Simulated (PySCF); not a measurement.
CH3Cl2NbS, SMILES [CH3][Nb](=[S])([Cl])[Cl], multiplicity 1.

Geometry: B3LYP-D3(BJ)/def2-SVP. The multiplicity is an assumed one; no other spin state was optimised. The structure was generated by enumeration; whether it is a known compound was not checked. The def2 effective core potentials stand for the cores of Nb; spin–orbit coupling is left out.

Two levels are set side by side: TDA-PBE/def2-SVPD (PySCF) and TDA-M06-2X/def2-SVPD (PySCF). Vertical, same geometry. The lowest singlet is HOMO→LUMO 93 % with PBE and HOMO→LUMO+1 65 %, HOMO−1→LUMO 24 % with the other functional; states are paired by order. Differences are taken from unrounded values.

| quantity | TDA-M06-2X | TDA-PBE | TDA-PBE minus TDA-M06-2X |
|---|---|---|---|
| lowest singlet excitation (eV) | 3.46 | 3.24 | -0.22 |
| lowest triplet excitation (TDA) (eV) | 3.04 | 2.84 | -0.20 |

A lower first singlet is the usual sign of a functional without exact exchange. Differences between two approximate levels are no errors against the true value.

Rough cost on one machine, each run with all the roots and properties that it gave: TDA-M06-2X against TDA-PBE about 8 times.
